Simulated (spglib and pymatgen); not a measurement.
Space group P6₃/mcm (No. 193); a = b = 9.8300 Å, c = 6.9362 Å, α = β = 90.00°, γ = 120.00°

| atom | site | symmetry | x | y | z |
|---|---|---|---|---|---|
| La | 6g | m2m | 0.2693 | 0.2693 | 0.7500 |
| La | 4d | 3.2 | 0.3333 | 0.6667 | 0.0000 |
| Zn | 2b | -3.m | 0.0000 | 0.0000 | 0.0000 |
| Pb | 6g | m2m | 0.3785 | 0.3785 | 0.2500 |

Problem. Do the factor-group analysis of the Γ-point phonons.

Solution. Point group 6/mmm, 18 atoms in the primitive cell, 54 modes. Γ = 2A1g + 3A2g + B1g + 2B2g + 3E1g + 5E2g + 4A2u + 4B1u + 2B2u + 6E1u + 4E2u. Acoustic: A2u + E1u. IR active: 3A2u + 5E1u. Raman active: 2A1g + 3E1g + 5E2g. Silent: 3A2g + B1g + 2B2g + 4B1u + 2B2u + 4E2u. (Labels as in phonopy's character tables, standard setting.)

The structure is the DFT-relaxed one (GGA, GGA+U or r2SCAN) of Materials Project entry mp-1188901. By spglib and pymatgen, symprec 0.01 Å.
